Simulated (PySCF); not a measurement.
Gas-phase reaction: WCl6 + 6 NO = WO3 + 3 Cl2 + 3 N2O

Method: PySCF energies (xtb for GFN2) plus ideal-gas RRHO corrections (1 bar). † marks an energy on the PBE0/def2-TZVP geometry and frequencies; other levels use their own. MP2 freezes the core. Open shells (unrestricted): NO (multiplicity 2); the rest are closed-shell singlets. GFN2 has no spin-polarisation term. Spin-orbit splitting is ignored; it lowers the true energy and changes the entropy of NO. W: scalar-relativistic def2 core potential, no spin-orbit coupling. MP2 isn't extrapolated to the basis-set limit.

GFN2-xTB gives ΔH°(298 K) = -880 kJ.

Problem. What do HF/def2-TZVP†, MP2/def2-TZVPP†, PBE0/def2-QZVP† give?

Solution. HF/def2-TZVP†: 378 kJ; MP2/def2-TZVPP†: -264 kJ; PBE0/def2-QZVP†: -136 kJ. For scale, ΔH°(298 K) is -880 kJ at this level, -64 kJ at ωB97M-V/def2-TZVP†, and runs from -880 to 378 kJ over the 17 levels computed († marks an energy on the PBE0/def2-TZVP geometry).
